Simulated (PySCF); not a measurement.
Gas-phase reaction: 3 GeH3 + C2H3 (vinyl) = 3 GeH4 + 2 C

Energies from PySCF, thermal terms from the rigid-rotor harmonic-oscillator model, ideal gas at 1 bar. † marks an energy on the PBE0/def2-TZVP geometry and frequencies; other levels use their own. 6-31G* has spherical d functions here. Open shells (unrestricted): GeH3 (multiplicity 2), C2H3 (vinyl) (multiplicity 2), C (multiplicity 3, electronic degeneracy 9); the rest are closed-shell singlets. Spin-orbit splitting is ignored; it lowers the true energy and changes the entropy of C. B3LYP is the form with VWN-RPA correlation. Ge: all electrons, no relativistic terms. GeH3: computed as isolated molecules; such fragments, hydroxides, amides, oligomers or adducts are transient or little studied in the gas. The harmonic model lacks anharmonicity and excited electronic states, which grow with temperature; levels with a mode under 35 cm⁻¹ are left out.

ΔH° and ΔS° at 298 K: B3LYP/6-31G* 738 kJ, 45 J/K; B3LYP/def2-TZVP† 738 kJ, 45 J/K; PBE0/def2-QZVP† 780 kJ, 45 J/K; r2SCAN/def2-TZVP† 773 kJ, 45 J/K; ωB97X-V/def2-TZVP† 699 kJ, 45 J/K.

Q: With the heat capacities included, give log10 K (1 bar) at 500, 1000, 1800, 2000, 2500 K from B3LYP/6-31G*, B3LYP/def2-TZVP†, PBE0/def2-QZVP†, r2SCAN/def2-TZVP†, ωB97X-V/def2-TZVP†.

A: 
| T (K) | B3LYP/6-31G* | B3LYP/def2-TZVP† | PBE0/def2-QZVP† | r2SCAN/def2-TZVP† | ωB97X-V/def2-TZVP† |
|---|---|---|---|---|---|
| 500 | -74.7 | -74.7 | -79.1 | -78.3 | -70.6 |
| 1000 | -35.9 | -35.9 | -38.1 | -37.7 | -33.8 |
| 1800 | -18.4 | -18.4 | -19.6 | -19.4 | -17.2 |
| 2000 | -16.1 | -16.2 | -17.3 | -17.1 | -15.1 |
| 2500 | -12.1 | -12.2 | -13.1 | -12.9 | -11.4 |
